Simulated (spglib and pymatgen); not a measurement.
# FeSO$_{4}$: a form to analyse

This cell was written in a non-standard basis with a shifted origin.

```xyz
24
Lattice="8.7036 0.0000 -4.7824 0.0000 0.0000 4.7824 8.7036 -6.7473 -4.7824" Properties=species:S:1:pos:R:3 pbc="T T T"
Fe     9.9401    -1.5265    -3.6511
Fe    14.2920    -4.9001    -6.0423
Fe     9.9401    -4.9001    -3.6511
Fe     5.5883    -1.5265    -1.2600
O      8.8860    -3.2133    -2.5395
O     11.2525    -3.2133    -3.8051
O     13.2012    -4.4315    -4.4373
O      4.5342    -3.2133    -2.3716
O      8.8494    -4.4315    -0.4738
O     15.3461    -6.5870    -4.9307
O      6.6791    -1.0578    -2.8650
O     10.9943    -6.5870    -4.7628
O      2.3273    -1.0578     2.7363
O     11.0309    -5.3687    -2.0461
O      6.9007    -3.2133    -1.1060
O      8.6278    -6.5870    -3.4972
O     12.9796    -6.5870    -6.1963
O      8.8494    -1.9951    -0.4738
O     15.3827    -5.3687    -7.6474
O      4.4976    -1.9951     0.3451
S      8.3939    -3.2133    -1.1445
S     12.7458    -3.2133    -3.7666
S     15.8382    -6.5870    -8.3181
S     11.4863    -6.5870    -6.1578
```

**Question.** What is the symmetry of this crystal? Give space group, standard cell and sites.

**Answer.** Orthorhombic, point group mmm, Pearson symbol oP24; the primitive cell holds 24 atoms. Sites, in one of the equivalent choices of origin:

Space group Pnma (No. 62); a = 8.704 Å, b = 6.747 Å, c = 4.782 Å, α = β = γ = 90.00°

```
atom  site  symmetry       x       y       z
----  ----  --------  ------  ------  ------
Fe      4a        -1  0.0000  0.0000  0.0000
S       4c       .m.  0.1776  0.2500  0.4759
O       4c       .m.  0.1211  0.2500  0.7676
O       4c       .m.  0.3492  0.2500  0.4678
O       8d         1  0.1253  0.0695  0.3356
```

The structure is the DFT-relaxed one (GGA, GGA+U or r2SCAN) of Materials Project entry mp-19254. (spglib and pymatgen; tolerance 0.01 Å.)
